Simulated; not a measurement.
**Screening in KBaLaWO6 (F-43m)**

How strongly does KBaLaWO6 (F-43m) screen? Routes: perturbation theory, a sum over states and the RPA step of G0W0.

Calculated with an electronic-structure code; linear response on PBE, plane waves, PAW.

## (1) Set-up

Symmetry: F-43m, No. 216, cubic system. The conventional cell has a = 8.689 Å, b = 8.689 Å, c = 8.689 Å, α = 90.00°, β = 90.00°, γ = 90.00°. Nearest to K lie 12 O at 3.08 Å. Nearest to Ba lie 12 O at 3.08 Å. Nearest to La lie 6 O at 2.39 Å. W has 6 O at 1.96 Å nearest. Nearest to O lie 1 W at 1.96 Å and 1 La at 2.39 Å and 2 K at 3.08 Å and 2 Ba at 3.08 Å. Farther neighbours and most contacts between anions are not listed.

Structure file:

```cif
data_structure
_symmetry_space_group_name_H-M 'F-43m'
_symmetry_Int_Tables_number 216
_cell_length_a 8.6891
_cell_length_b 8.6891
_cell_length_c 8.6891
_cell_angle_alpha 90.000
_cell_angle_beta 90.000
_cell_angle_gamma 90.000
_cell_volume 656.03
loop_
_atom_site_label
_atom_site_type_symbol
_atom_site_symmetry_multiplicity
_atom_site_Wyckoff_symbol
_atom_site_fract_x
_atom_site_fract_y
_atom_site_fract_z
_atom_site_occupancy
K1 K 4 d 0.25000 0.25000 0.75000 1
Ba1 Ba 4 c 0.25000 0.25000 0.25000 1
La1 La 4 a 0.00000 0.00000 0.00000 1
W1 W 4 b 0.50000 0.00000 0.00000 1
O1 O 24 f 0.27451 0.00000 0.00000 1
```

The cell and positions are those that the Materials Project relaxed with its own functionals (PBE, PBE+U or r2SCAN), kept fixed. Spin-orbit coupling is left out unless a step names it.

## (2) Response to a homogeneous field

ε∞ sets how strongly the crystal screens. Perturbation theory gives it with local fields and without a sum over empty bands.

This step: dielectric response by perturbation theory, PBE, plane waves, PAW; PAW set soft_1.

input.yaml

```yaml
crystal:
  lattice:
    - [0.0, 4.34454689, 4.34454689]
    - [4.34454689, 0.0, 4.34454689]
    - [4.34454689, 4.34454689, 0.0]
  atoms:
    - { symbol: K, position: [0.25, 0.25, 0.25] }
    - { symbol: Ba, position: [0.75, 0.75, 0.75] }
    - { symbol: La, position: [0.0, 0.0, 0.0] }
    - { symbol: W, position: [0.5, 0.5, 0.5] }
    - { symbol: O, position: [0.72548586, 0.27451414, 0.27451414] }
    - { symbol: O, position: [0.27451414, 0.72548586, 0.72548586] }
    - { symbol: O, position: [0.72548586, 0.72548586, 0.27451414] }
    - { symbol: O, position: [0.27451414, 0.27451414, 0.72548586] }
    - { symbol: O, position: [0.27451414, 0.72548586, 0.27451414] }
    - { symbol: O, position: [0.72548586, 0.27451414, 0.72548586] }
kpoints:
  mp_grid: { grid: [4, 4, 4] }
hamiltonian:
  xc: pbe
  pseudopotentials: { kind: paw, paw: { folder: soft_1 } }
scf:
  occupations: { method: fixed }
dielectric: {}
```

The run is started by

```bash
dft run input.yaml --threads 2 --pin off --max-ram 92160MiB --backend cuda --events-out ev --progress --plain --runs-dir out --devices 1 --max-vram 13GiB
```

Numbers of over 12 decimals in the logs are rounded to 6 here.

Log:

```text
GPUs: using 1 of 1 available (devices: 1).
Engine: dft, x86_64-unknown-linux-gnu
Pseudopotentials: kind: paw
Pseudopotential: K, paw, valence charge 9, recommended cutoff 420 eV (normal), soft_1/K.paw
Pseudopotential: Ba, paw, valence charge 10, recommended cutoff 420 eV (normal), soft_1/Ba.paw
Pseudopotential: La, paw, valence charge 11, recommended cutoff 420 eV (normal), soft_1/La.paw
Pseudopotential: W, paw, valence charge 14, recommended cutoff 420 eV (normal), soft_1/W.paw
Pseudopotential: O, paw, valence charge 6, recommended cutoff 420 eV (normal), soft_1/O.paw
Functional definition: PBE
  parameter kappa = 0.804
  parameter beta = 0.066725
  exchange = pbe_x(kappa = kappa, mu = beta*pi^2/3)
  correlation = pbe_c(beta = beta)
device memory: the entry about to start is reckoned to put 2.6 GiB on a device that reports 40.0 GiB free (of which the cap on the GPU budget leaves the run 13.0 GiB)
GPU FFT provider: cuFFT
GPU libraries: cuBLAS 13.8.2, cuFFT 12.4.0, cuSOLVER 12.3.4
Crystal: 10 atoms, lattice volume = 164.007 Å³
Basis set: ecut = 420 eV, 3143 PW (Γ), exchange–correlation on 90×90×90 points (8 copies of the dense FFT grid, shifted against one another)
Bands: 50, of which v1, the nominal top of the filled ones, is band 40 counted from 1 (39 counted from 0)
Symmetry: 24 space group operations
k-points: 18 of 64 (irreducible under 4 space group operations, time reversal used)
Non-local potential: K, projectors of the file, l = 0: 3, l = 1: 2, l = 2: 2
Non-local potential: Ba, projectors of the file, l = 0: 3, l = 1: 2, l = 2: 2, l = 3: 2
Non-local potential: La, projectors of the file, l = 0: 3, l = 1: 2, l = 2: 2, l = 3: 3
Non-local potential: W, projectors of the file, l = 0: 3, l = 1: 2, l = 2: 2, l = 3: 1
Non-local potential: O, projectors of the file, l = 0: 2, l = 1: 2, l = 2: 1
PAW form: soft (Blöchl's): semilocal exchange-correlation on the pseudo side does not see the compensation charge
PAW one-centre angular grid: K, 110 points (default); XC on 64 Gauss nodes
PAW one-centre angular grid: Ba, 194 points (default); XC on 64 Gauss nodes
PAW one-centre angular grid: La, 590 points (default); XC on 64 Gauss nodes
PAW one-centre angular grid: W, 590 points (default); XC on 64 Gauss nodes
PAW one-centre angular grid: O, 110 points (default); XC on 64 Gauss nodes
Initial density: superposition of atomic densities (chi_scale 0.1, normalization cell, long waves kept (reshape's long-wave potential 0.02 eV rms))
Initial wavefunctions: pseudopotential atomic-orbital guess
GPU buffer pool allocated for 91125 grid points (all kernels)
GPU transforms: local potential and band sums: pruned to the plane-wave sphere, on 45×45×45
Functional: x = pbe(κ = 0.804, μ = 0.219515), c = pbe(β = 0.066725)
SCF iter   1: F=—  HF=-27549.771145 eV  |F-HF|=—  |Δ(HF+E_count)|=         —  Δρ=9.87e-2  dr2=5.23e1  ethr=3.10e-3  ⟨swp⟩=4.0  Hψ=2812  notcnv=0  defer=58
preconditioner: auto → Resta (q_TF=auto, 2.421 Å⁻¹)  ε∞=6.3  [insulator: Δε(μ)=1.178 eV  Ē_g=10.211 eV  n_scr=50 (ndim 8)  ℏωp=23.6 eV  f_vac=0.000  ε∞_Penn≈6.3]
SCF iter   2: F=—  HF=-27540.959814 eV  |F-HF|=—  |Δ(HF+E_count)|=    8.81e0  Δρ=4.20e-2  dr2=3.93e0  ethr=3.10e-3  ⟨swp⟩=4.6  Hψ=2637  notcnv=0  defer=106
SCF iter   3: F=—  HF=-27540.257408 eV  |F-HF|=—  |Δ(HF+E_count)|=   7.02e-1  Δρ=2.32e-2  dr2=6.53e-1  ethr=3.10e-3  ⟨swp⟩=3.0  Hψ=1876  notcnv=0  defer=120
SCF iter   4: F=—  HF=-27540.162176 eV  |F-HF|=—  |Δ(HF+E_count)|=   9.52e-2  Δρ=1.03e-2  dr2=2.04e-1  ethr=8.16e-4  ⟨swp⟩=2.8  Hψ=1330  notcnv=0  defer=127
SCF iter   5: F=—  HF=-27540.150299 eV  |F-HF|=—  |Δ(HF+E_count)|=   1.19e-2  Δρ=2.98e-3  dr2=1.69e-2  ethr=2.55e-4  ⟨swp⟩=2.9  Hψ=1541  notcnv=0  defer=137
SCF iter   6: F=—  HF=-27540.159234 eV  |F-HF|=—  |Δ(HF+E_count)|=   8.94e-3  Δρ=5.77e-4  dr2=6.05e-4  ethr=2.11e-5  ⟨swp⟩=2.2  Hψ=1511  notcnv=0  defer=139
SCF iter   7: F=—  HF=-27540.159878 eV  |F-HF|=—  |Δ(HF+E_count)|=   6.43e-4  Δρ=1.43e-4  dr2=7.72e-5  ethr=7.56e-7  ⟨swp⟩=2.1  Hψ=1485  notcnv=0  defer=135
SCF iter   8: F=—  HF=-27540.159840 eV  |F-HF|=—  |Δ(HF+E_count)|=   3.79e-5  Δρ=6.71e-5  dr2=1.35e-5  ethr=9.65e-8  ⟨swp⟩=3.0  Hψ=1526  notcnv=0  defer=133
SCF iter   9: F=—  HF=-27540.160011 eV  |F-HF|=—  |Δ(HF+E_count)|=   1.72e-4  Δρ=1.61e-5  dr2=9.03e-7  ethr=1.69e-8  ⟨swp⟩=2.0  Hψ=1482  notcnv=0  defer=126
SCF iter  10: F=—  HF=-27540.160011 eV  |F-HF|=—  |Δ(HF+E_count)|=   8.49e-8  Δρ=5.09e-6  dr2=7.60e-8  ethr=1.13e-9  ⟨swp⟩=2.1  Hψ=1250  notcnv=0  defer=126
SCF iter  11: F=—  HF=-27540.160011 eV  |F-HF|=—  |Δ(HF+E_count)|=   4.56e-9  Δρ=1.26e-6  dr2=5.48e-9  ethr=9.50e-11  ⟨swp⟩=2.0  Hψ=1218  notcnv=0  defer=126
SCF iter  12: F=—  HF=-27540.160011 eV  |F-HF|=—  |Δ(HF+E_count)|=   2.93e-9  Δρ=6.12e-7  dr2=5.94e-10  ethr=6.85e-12  ⟨swp⟩=2.0  Hψ=1375  notcnv=0  defer=126
SCF iter  13: F=—  HF=-27540.160011 eV  |F-HF|=—  |Δ(HF+E_count)|=  1.75e-10  Δρ=5.78e-7  dr2=5.30e-10  ethr=1.00e-12  ⟨swp⟩=13.6  Hψ=4627  notcnv=0
SCF iter  14: F=-27540.160011 eV  HF=-27540.160011 eV  |F-HF|=4.37e-11  |Δ(HF+E_count)|=  6.18e-11  Δρ=1.97e-7  dr2=6.18e-11  ethr=1.00e-12  ⟨swp⟩=1.8  Hψ=1864  notcnv=0
SCF 1 converged in 14 iterations: F = -27540.160011 eV  dr2 = 6.18e-11
  greatest PAW one-centre occupation: 1.000 electrons in one spin orbital (limit 2), on the W atom at site 3 (counted from 0), in its partial waves of l = 0
the response reads at least the filled bands of the reference SCF and the lowest empty band at each k-point, and that SCF's band table does not vouch for those bands. The notice of the band table in this run's record says why
device memory: the entry about to start is reckoned to put 1.0 GiB on a device that reports 35.8 GiB free (of which the cap on the GPU budget leaves the run 13.0 GiB)
NSCF: frozen V_eff on 1 k-points
device memory: the entry about to start is reckoned to put 0.1 GiB (of the 0.2 GiB reckoned in all, the device holds 0.1 GiB already) on a device that reports 35.8 GiB free (of which the cap on the GPU budget leaves the run 13.0 GiB)
device memory: the entry about to start is reckoned to put 1.7 GiB (of the 1.7 GiB reckoned in all, the device holds 0.1 GiB already) on a device that reports 35.7 GiB free (of which the cap on the GPU budget leaves the run 12.9 GiB)
DFPT response loops at Γ: preconditioner auto → Resta (q_TF=auto, 2.421 Å⁻¹)  ε∞=4.9 (no band partly filled); β = 1.00, the filter's whole step (`scf.mixing.beta` (0.50) is not read by the response loops at its default; to damp them type it under 1.00, their step now; it binds the ground state too); Broyden in place of MSR1
── the response to a field inside a basis, on 4×4×4 k-points: an SCF that follows is theirs, and a resumed run solves both again ──
device memory: the entry about to start is reckoned to put 0.4 GiB on a device that reports 27.8 GiB free (of which the cap on the GPU budget leaves the run 12.9 GiB)
GPU FFT provider: cuFFT
GPU libraries: cuBLAS 13.8.2, cuFFT 12.4.0, cuSOLVER 12.3.4
Bands: 41, of which v1, the nominal top of the filled ones, is band 40 counted from 1 (39 counted from 0)
k-points: 10 of 64 (irreducible under 6 space group operations, time reversal used)
Initial density: handed on by an earlier stage of this run
Initial wavefunctions: pseudopotential atomic-orbital guess (no wavefunctions were taken with the density)
GPU buffer pool allocated for 91125 grid points (all kernels)
GPU transforms: band sums: pruned to the plane-wave sphere, on 45×45×45
Eigensolver: Dense (10 Hₖ)
SCF iter   1: F=—  HF=-27539.871738 eV  |F-HF|=—  |Δ(HF+E_count)|=         —  Δρ=5.18e-4  dr2=1.42e-4  ethr=1.00e-1
preconditioner: auto → Resta (q_TF=auto, 2.421 Å⁻¹)  ε∞=6.3  [insulator: Δε(μ)=2.651 eV  Ē_g=10.249 eV  n_scr=50 (ndim 8)  ℏωp=23.6 eV  f_vac=0.018  ε∞_Penn≈6.3]
SCF iter   2: F=—  HF=-27539.871810 eV  |F-HF|=—  |Δ(HF+E_count)|=   7.26e-5  Δρ=2.68e-4  dr2=5.67e-5  ethr=1.77e-7
SCF iter   3: F=—  HF=-27539.871849 eV  |F-HF|=—  |Δ(HF+E_count)|=   3.86e-5  Δρ=1.54e-4  dr2=2.67e-5  ethr=7.08e-8
SCF iter   4: F=—  HF=-27539.871846 eV  |F-HF|=—  |Δ(HF+E_count)|=   2.95e-6  Δρ=1.95e-5  dr2=6.81e-7  ethr=3.34e-8
SCF iter   5: F=—  HF=-27539.871847 eV  |F-HF|=—  |Δ(HF+E_count)|=   5.27e-7  Δρ=7.13e-6  dr2=1.29e-7  ethr=8.51e-10
SCF iter   6: F=-27539.871847 eV  HF=-27539.871847 eV  |F-HF|=1.35e-9  |Δ(HF+E_count)|=   9.44e-8  Δρ=1.55e-6  dr2=6.73e-9  ethr=1.61e-10
SCF 1 converged in 6 iterations: F = -27539.871847 eV  dr2 = 6.73e-9
device memory: the entry about to start is reckoned to put 0.1 GiB on a device that reports 27.5 GiB free (of which the cap on the GPU budget leaves the run 12.9 GiB)
device memory: the entry about to start is reckoned to put 2.2 GiB on a device that reports 27.3 GiB free (of which the cap on the GPU budget leaves the run 12.7 GiB)
DFPT response loops at Γ: preconditioner auto → Resta (q_TF=auto, 2.421 Å⁻¹)  ε∞=4.8 (no band partly filled); β = 1.00, the filter's whole step (`scf.mixing.beta` (0.50) is not read by the response loops at its default; to damp them type it under 1.00, their step now; it binds the ground state too); Broyden in place of MSR1
SCF converged after 14 iterations
Free energy (F): -27540.160011 eV
Harris-Foulkes:  -27540.160011 eV  (|F-HF|=4.37e-11)
Internal energy: -27540.160011 eV  (E = F + TS)
E sigma→0 (E₀):  -27540.160011 eV
Fermi energy:    7.794965 eV
--- Per-component energies (eV) ---
  E_band       = -406.318112
  E_kinetic    = 2023.057239
  E_local      = -4629.513697  (includes V_loc(G=0)·N_el)
  E_nonlocal   = 480.678823
  E_hartree    = 1750.243338
  E_xc         = -1173.972376
  E_vxc        = -1217.855664  (∫ρ·V_xc dr)
  E_paw        = -20945.479632  (= ΣΔE_a)
  E_vpaw       = -563.176360  (= ΣTr[D̂ρ^β])
  E_aug_tail   = 0.004689  (compensation charges beyond the density's cutoff)
  E_ewald      = -5045.178396
  E_smearing   = -0.000000  (= −TS)
  E_closure    = 0.000000  (closes the sum)
  Σ components = -27540.160011   (vs F -27540.160011, Δ=0.00e0)
--- Band table (eV; the first three rows and the last of 18) ---
  k-point 0: bands = [... 36 lower, 7.2459, 7.7950, 7.7950, 7.7950, 10.4367, 10.4367, 10.4367, 12.8193, ... 6 higher]
  k-point 1: bands = [... 36 lower, 6.9543, 7.6241, 7.6241, 7.6737, 10.7454, 10.8061, 10.8061, 12.9456, ... 6 higher]
  k-point 2: bands = [... 36 lower, 7.0411, 7.4389, 7.4389, 7.5092, 11.1246, 11.1523, 11.1523, 12.9328, ... 6 higher]
  k-point 17: bands = [... 36 lower, 7.1294, 7.2027, 7.4663, 7.5687, 10.9921, 11.0397, 11.6308, 12.9782, ... 6 higher]
--- Dielectric response (ions clamped): 3 representative field directions + reference, inside a basis on a mesh of 64 k-points (Σ response iterations 15) ---
  ε∞ (high-frequency dielectric tensor):
        4.640725     0.000000    -0.000000
        0.000000     4.640725     0.000000
       -0.000000     0.000000     4.640725
  Born effective charges Z* (e; rows j = field, columns β = displacement):
    site 0:
         1.20181    0.00000    0.00000
         0.00000    1.20181    0.00000
        -0.00000    0.00000    1.20181
    site 1:
         2.75954    0.00000    0.00000
         0.00000    2.75954    0.00000
        -0.00000    0.00000    2.75954
    site 2:
         5.39399    0.00000    0.00000
         0.00000    5.39399    0.00000
        -0.00000    0.00000    5.39399
    site 3:
         7.98409   -0.00000    0.00000
         0.00000    7.98409    0.00000
        -0.00000    0.00000    7.98409
    site 4:
        -5.44206   -0.00000    0.00000
         0.00000   -1.61382    0.19821
        -0.00000    0.19821   -1.61382
    site 5:
        -5.44206    0.00000    0.00000
         0.00000   -1.61382   -0.19821
         0.00000   -0.19821   -1.61382
    site 6:
        -1.61382   -0.19821    0.00000
        -0.19821   -1.61382   -0.00000
        -0.00000   -0.00000   -5.44206
    site 7:
        -1.61382    0.19821    0.00000
         0.19821   -1.61382   -0.00000
         0.00000   -0.00000   -5.44206
    site 8:
        -1.61382    0.00000    0.19821
         0.00000   -5.44206   -0.00000
         0.19821   -0.00000   -1.61382
    site 9:
        -1.61382   -0.00000   -0.19821
        -0.00000   -5.44206   -0.00000
        -0.19821   -0.00000   -1.61382
  Z* charge neutrality: 6.051e-3 e pre-enforcement
  solved inside a basis spanned on kpoints, on 4×4×4 k-points, its susceptibility summed on 8×8×8: ε∞ is read to err by 2.3e-2, Z* by 2.8e-2 e (field_mesh: kpoints solves on kpoints); Z* is corrected for what the basis lacks
```

Elapsed: 41 s, on 1 × NVIDIA H100 80GB HBM3 (shared by 6 runs) with 2 threads of AMD EPYC 7R13 (Zen 3), shared host; peak memory 1.7 GiB.

The column dr2 measures how far the density is from self-consistency, as an energy; F and HF (Harris–Foulkes) agree once it is small.

This step gave:

- stated error of ε∞: 0.023

One over ε∞ averages 0.22, near the quarter of exact exchange in PBE0.

High-frequency dielectric tensor:

```
4.64 0.00 0.00
0.00 4.64 0.00
0.00 0.00 4.64
```

Born effective charge (e), principal values of the symmetric part by kind of site:

```tsv
atom	atoms with these values	low	middle	high	mean
K1	1	1.20	1.20	1.20	1.20
Ba2	1	2.76	2.76	2.76	2.76
La3	1	5.39	5.39	5.39	5.39
W4	1	7.98	7.98	7.98	7.98
O5	6	-5.44	-1.81	-1.42	-2.89
```

In full for K1:

```
1.20 0.00 0.00
0.00 1.20 0.00
0.00 0.00 1.20
```

## (3) Independent-particle spectrum

The independent-particle spectrum shows where the oscillator strength lies, before excitons and local fields.

This step: independent-particle optics on PBE, plane waves, PAW; PAW set soft_1.

input.yaml: that of step 2 with these lines changed.

```diff
@@ -17,3 +17,3 @@
 kpoints:
-  mp_grid: { grid: [4, 4, 4] }
+  mp_grid: { grid: [6, 6, 6] }
 hamiltonian:
@@ -23,2 +23,4 @@
   occupations: { method: fixed }
-dielectric: {}
+  n_extra_bands: 112
+output:
+  optics: { e_range: [0, 25], de: 0.1, sigma: 0.2 }
```

Log:

```text
[...]
GPUs: using 1 of 1 available (devices: 1).
[...]
GPU FFT provider: cuFFT
GPU libraries: cuBLAS 13.8.2, cuFFT 12.4.0, cuSOLVER 12.3.4
Crystal: 10 atoms, lattice volume = 164.007 Å³
Basis set: ecut = 420 eV, 3143 PW (Γ)
Bands: 152, of which v1, the nominal top of the filled ones, is band 40 counted from 1 (39 counted from 0)
Symmetry: 24 space group operations
[...]
k-points: 16 of 216 (time reversal used)
[...]
GPU buffer pool allocated for 91125 grid points (all kernels)
[...]
SCF iter   1: F=—  HF=-27549.773766 eV  |F-HF|=—  |Δ(HF+E_count)|=         —  Δρ=9.87e-2  dr2=5.23e1  ethr=3.10e-3  ⟨swp⟩=4.0  Hψ=8773  notcnv=0  defer=1687
[...]
SCF iter  12: F=-27540.160352 eV  HF=-27540.160352 eV  |F-HF|=0.00e0  |Δ(HF+E_count)|=  1.09e-11  Δρ=2.98e-8  dr2=9.41e-13  ethr=1.00e-12  ⟨swp⟩=13.5  Hψ=20861  notcnv=0
SCF 1 converged in 12 iterations: F = -27540.160352 eV  dr2 = 9.41e-13
[...]
Optics k sum: 0 of 16 k-points
Optics k sum: 1 of 16 k-points
[...]
Optics k sum: 16 of 16 k-points
[...]
SCF converged after 12 iterations
Free energy (F): -27540.160352 eV
[...]
Internal energy: -27540.160352 eV  (E = F + TS)
E sigma→0 (E₀):  -27540.160352 eV
Fermi energy:    7.794793 eV
[...]
--- Band table (eV; the first three rows and the last of 16) ---
  k-point 0: bands = [... 36 lower, 7.2458, 7.7948, 7.7948, 7.7948, 10.4367, 10.4367, 10.4367, 12.8193, ... 108 higher]
  k-point 1: bands = [... 36 lower, 7.0771, 7.7111, 7.7111, 7.7373, 10.5824, 10.6267, 10.6267, 12.9651, ... 108 higher]
  k-point 2: bands = [... 36 lower, 6.9625, 7.5335, 7.5335, 7.6001, 10.9259, 10.9798, 10.9798, 12.9338, ... 108 higher]
  k-point 15: bands = [... 36 lower, 7.0569, 7.2409, 7.3528, 7.6616, 10.6718, 11.3332, 11.6315, 12.9620, ... 108 higher]
```

Elapsed: 24 s, on 1 × NVIDIA H100 80GB HBM3 (shared by 6 runs) with 2 threads; peak memory 2.2 GiB.

This step gave:

```yaml
eps_infinity_without_local_fields_xx_yy_zz: 5.073, 5.073, 5.073
electrons_in_the_f_sum_xx_yy_zz: 61.47, 61.47, 61.47
bands_in_the_explicit_sum_the_static_value_is_completed_to_all_bands: 152
```

The sum gives ε∞ = 5.07 without local fields.

Independent particles, no local fields, Gaussian width 0.2 eV. Table of ε₂, xx=yy=zz by photon energy; read off at these points:

```tsv
photon energy (eV)	ε₂, xx=yy=zz
2.00	0
2.50	0.00761
3.00	0.308
3.50	2.12
4.00	7.85
4.20	9.38
4.50	6.25
5.00	2.37
5.50	2.32
6.00	2.30
6.50	4.70
7.00	3.95
7.50	3.78
8.00	5.03
8.50	3.88
9.00	4.10
9.50	3.82
10.00	3.32
10.50	2.03
11.00	1.95
11.50	1.49
12.00	0.947
12.50	0.866
13.00	0.942
13.50	0.868
14.00	1.08
14.50	0.969
15.00	1.01
15.50	1.09
16.00	1.20
16.50	2.09
17.00	2.60
17.40	3.64
17.50	3.63
18.00	1.35
18.50	1.79
19.00	3.90
19.50	2.44
20.00	1.85
20.50	1.64
21.00	1.52
21.50	1.90
22.00	2.42
22.50	1.32
23.00	0.900
23.50	0.967
24.00	1.01
24.50	0.829
25.00	0.762
```

The loss function, xx=yy=zz has structure finer than the step of the table below, so its rows give means over 1 eV, whole bins alone (the curve runs from 0 to 25 eV). Peaks (eV: height): 4.8: 0.288, 11.9: 0.936, 18.0: 0.699, 20.9: 0.647, 24.5: 1.17.

Independent particles, no local fields, Gaussian width 0.2 eV. The loss function, xx=yy=zz by photon energy; means over each step:

```tsv
photon energy (eV)	loss function, xx=yy=zz
2	1.7e-5
3	0.00798
4	0.0699
5	0.206
6	0.111
7	0.165
8	0.186
9	0.236
10	0.326
11	0.539
12	0.812
13	0.495
14	0.350
15	0.273
16	0.197
17	0.216
18	0.421
19	0.268
20	0.528
21	0.600
22	0.465
23	0.895
24	1.01
```

[end of part 1 of 2]

[Paths, hosts, dates, memory and timing lines, banners, echoed tables and standing remarks are left out of the program output.]

[Logs are printed without paths, hosts, clocks, repeated set-up lines and the standing remarks that a program may print on its own settings, such as how far it seeks lower states.]

[Runs of the session that timed out or met a known fault of the program may be left out.]

[Cells called generated may have been cut or substituted from an entry of the Crystallography Open Database or the Materials Project.]

[Hosts, paths, dates, database ids (printed as entryN), source tags and the programs' standing remarks are cut or masked in the printed files.]
